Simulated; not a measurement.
MD summary: Ga$_{11}$Cu near 750 K

System: composition Ga11Cu, cell Ga44Cu4, first heated far above this temperature, then brought to it [in the run: it was liquid; mean temperature 799 K (target 750 K); density 5.47 g/cm³, volume +11 % from the start cell's].

The numbers are results of PBE (plane waves, PAW), not measurements.

```json
{
  "number_of_atoms": "48",
  "time_step": "3.0 fs; target pressure 0 GPa",
  "sampled_time": "5.3 ps (NVE); in preparation the cell's shape was held",
  "plane_wave_cutoff": "420 eV",
  "k-points": "one point, (1/4, 1/4, 1/4)",
  "Fermi-Dirac width": "0.086 eV",
  "spin": "not polarised; no spin-orbit coupling"
}
```

```json
{
 "mean_temperature": "799 ± 8 K",
 "mean_pressure": "-0.28 ± 0.09 GPa",
 "volume_per_atom": "21.0 Å³",
 "density": "5.47 g/cm³",
 "first peak of g(Cu-Ga)": "2.54 Å, height 3.9",
 "first minimum of g(Cu-Ga)": "near 3.5 Å",
 "first peak of g(Ga-Ga)": "2.78 Å, height 2.3",
 "first minimum of g(Ga-Ga)": "near 3.9 Å",
 "coordination of Cu (bonds up to Cu-Ga 3.46 Å)": "8.2 (8-fold 37 %, 9-fold 26 %, 7-fold 18 %)",
 "coordination of Ga (bonds up to Cu-Ga 3.46, Ga-Ga 3.94 Å)": "11.4 (11-fold 28 %, 12-fold 27 %, 10-fold 16 %)",
 "Ga-Ga-Ga angle": "mean 96°, spread 34°, most frequent near 52°",
 "Cu-Ga-Ga angle": "mean 94°, spread 35°, most frequent near 52°",
 "Ga-Cu-Ga angle": "mean 99°, spread 32°, most frequent near 64°",
 "state": "all species diffuse (liquid)",
 "mean vibrational (phonon) frequency": "2.5 THz"
}
```

The cell was prepared with CHGNet: 80 FIRE steps from the random lattice; melt: 1200 steps of 3.0 fs, 1100 K, NVT (Langevin); cool: 300 steps of 3.0 fs, 1100 to 750 K, NVT (Langevin); cool: 600 steps of 3.0 fs, 750 K, Langevin with a Berendsen-type barostat every 10 steps; settle: 1200 steps of 3.0 fs, 750 K, Langevin with a Berendsen-type barostat every 10 steps; hold: 300 steps, 750 K, NVT (Langevin) at the mean cell. DFT then ran 308 Langevin steps, with the cell rescaled towards the target pressure between stages. The atoms began on random sites, so units and networks may differ from a laboratory melt's. On the run's last frame a denser k-mesh moved the forces by 0.105 eV/Å rms, the static pressure by 0.11 GPa and the free energy by 17 meV/atom, which is about how far such values are converged. Warnings of the run: stress scf threshold loose, symmetry auto disabled.

The cell is small and the run short, so the averages carry size and sampling errors.

The run took very roughly 29 core-hours.
